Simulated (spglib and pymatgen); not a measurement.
La$_{2}$Cu(SeO$_{3}$)$_{4}$ in P2₁/c

Space group P2₁/c (No. 14); a = 10.8970 Å, b = 7.2132 Å, c = 8.4606 Å, α = 90.00°, β = 110.36°, γ = 90.00°

```
atom  site  symmetry       x       y       z
----  ----  --------  ------  ------  ------
La      4e         1  0.5862  0.3337  0.2399
Cu      2a        -1  0.0000  0.0000  0.0000
Se      4e         1  0.3162  0.3213  0.3677
Se      4e         1  0.1278  0.8247  0.3697
O       4e         1  0.4428  0.1568  0.4095
O       4e         1  0.3459  0.1144  0.0720
O       4e         1  0.3877  0.4894  0.2810
O       4e         1  0.7072  0.2812  0.0337
O       4e         1  0.0557  0.6075  0.3258
O       4e         1  0.1434  0.8709  0.1731
```

### Question
List all atoms of the conventional cell.

### Answer
38 atoms, in fractional coordinates:

```csv
atom,x,y,z
La,0.4138,0.6663,0.7601
La,0.4138,0.8337,0.2601
La,0.5862,0.1663,0.7399
La,0.5862,0.3337,0.2399
Cu,0.0000,0.0000,0.0000
Cu,0.0000,0.5000,0.5000
Se,0.3162,0.1787,0.8677
Se,0.3162,0.3213,0.3677
Se,0.6838,0.6787,0.6323
Se,0.6838,0.8213,0.1323
Se,0.1278,0.6753,0.8697
Se,0.1278,0.8247,0.3697
Se,0.8722,0.1753,0.6303
Se,0.8722,0.3247,0.1303
O,0.4428,0.1568,0.4095
O,0.4428,0.3432,0.9095
O,0.5572,0.6568,0.0905
O,0.5572,0.8432,0.5905
O,0.3459,0.1144,0.0720
O,0.3459,0.3856,0.5720
O,0.6541,0.6144,0.4280
O,0.6541,0.8856,0.9280
O,0.3877,0.0106,0.7810
O,0.3877,0.4894,0.2810
O,0.6123,0.5106,0.7190
O,0.6123,0.9894,0.2190
O,0.2928,0.7188,0.9663
O,0.2928,0.7812,0.4663
O,0.7072,0.2188,0.5337
O,0.7072,0.2812,0.0337
O,0.0557,0.6075,0.3258
O,0.0557,0.8925,0.8258
O,0.9443,0.1075,0.1742
O,0.9443,0.3925,0.6742
O,0.1434,0.6291,0.6731
O,0.1434,0.8709,0.1731
O,0.8566,0.1291,0.8269
O,0.8566,0.3709,0.3269
```

Coordinates from mp-18267 of the Materials Project (computed, not measured). Worked out with spglib and pymatgen to 0.01 Å.
